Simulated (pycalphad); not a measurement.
Computed with pycalphad from the COST 507 light-alloy database (1999), at 1 atm. The database dates from 1999; later assessments differ in places, in temperatures and in the compounds included. Diffusion is slow at the low end, where real alloys seldom reach equilibrium.

Molar enthalpy of Cu-18.95Ni (wt.%) in equilibrium (SER reference):

```csv
T (K),H (kJ/mol),phases
1950,65.60,LIQUID
1870,62.90,LIQUID
1790,60.21,LIQUID
1710,57.51,LIQUID
1630,54.83,LIQUID
1550,52.18,LIQUID
1510,50.86,LIQUID
1470,49.55,LIQUID
1430,33.56,FCC_A1
1390,32.30,FCC_A1
1310,29.82,FCC_A1
1230,27.38,FCC_A1
1150,24.97,FCC_A1
1070,22.59,FCC_A1
990,20.24,FCC_A1
910,17.93,FCC_A1
830,15.65,FCC_A1
750,13.40,FCC_A1
670,11.19,FCC_A1
590,9.02,FCC_A1
510,6.89,FCC_A1
```

Cooling from 1470 K to 1430 K, across the freezing range, releases 16.0 kJ/mol, or 256 J/g. The slope is 33 J/(mol K) in the liquid and 31 J/(mol K) just below the solidus, where it includes any heat of precipitation. Liquidus 1468 K, solidus 1433 K. Changes were sought between steps of 40 K, so a narrower field can be missed.

FCC_A1 is fcc.
